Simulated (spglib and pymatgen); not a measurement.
## Sr4Co(IrO4)3: a form to analyse

Space group P-1 (No. 2); a = 5.602 Å, b = 5.663 Å, c = 7.953 Å, α = 90.31°, β = 90.04°, γ = 90.14°

| atom | site | symmetry | x | y | z |
|---|---|---|---|---|---|
| Sr | 2i | 1 | 0.4959 | 0.5363 | 0.2412 |
| Sr | 2i | 1 | 0.0125 | 0.0417 | 0.2401 |
| Co | 1c | -1 | 0.0000 | 0.5000 | 0.0000 |
| Ir | 1f | -1 | 0.5000 | 0.0000 | 0.5000 |
| Ir | 1g | -1 | 0.0000 | 0.5000 | 0.5000 |
| Ir | 1d | -1 | 0.5000 | 0.0000 | 0.0000 |
| O | 2i | 1 | 0.2230 | 0.7880 | 0.0278 |
| O | 2i | 1 | 0.2994 | 0.2983 | 0.4636 |
| O | 2i | 1 | 0.2029 | 0.7955 | 0.4610 |
| O | 2i | 1 | 0.2913 | 0.2786 | 0.0335 |
| O | 2i | 1 | 0.4233 | 0.0157 | 0.7505 |
| O | 2i | 1 | 0.0568 | 0.5083 | 0.7418 |

Task: List the strongest reflections for Ag Kα radiation (λ = 0.560885 Å).

Result: Simulated powder pattern, Ag Kα, λ = 0.560885 Å (kinematic, ideal powder, no thermal factors, no anomalous dispersion; the 30 strongest lines at most, above 1 %, up to 2θ = 30°):

```csv
2θ (°),d (Å),I/Imax (%),hkl
4.04,7.952,12,(001)
8.07,3.987,28,(1 -1 0)
8.09,3.977,56,(110)+(002)
11.37,2.831,84,(020)
11.41,2.820,84,(1 -1 2)
11.42,2.818,82,(1 1 -2)
11.45,2.811,88,(-1 1 2)
11.47,2.806,86,(112)
11.49,2.801,85,(200)
16.17,1.994,50,(2 -2 0)
16.22,1.988,100,(004)+(220)
18.11,1.782,14,(2 2 -2)+(1 1 -4)
19.75,1.635,17,(1 -3 2)
19.77,1.634,17,(1 3 -2)
19.80,1.631,19,(0 -2 4)
19.82,1.629,19,(-1 3 2)
19.85,1.627,19,(132)
19.90,1.623,22,(024)
19.92,1.622,21,(-2 0 4)
19.93,1.621,44,(3 -1 2)+(204)
19.94,1.620,44,(-3 1 2)+(3 1 -2)
19.97,1.617,22,(312)
22.85,1.416,14,(040)
22.94,1.410,15,(2 -2 4)
22.96,1.409,14,(2 2 -4)
23.02,1.405,18,(-2 2 4)
23.06,1.403,17,(224)
23.10,1.400,16,(400)
25.74,1.259,33,(-3 3 2)+(1 -1 6)
25.79,1.256,19,(-1 1 6)+(4 -2 0)
```

Coordinates from mp-1218568 of the Materials Project (computed, not measured). By spglib and pymatgen, symprec 0.01 Å.
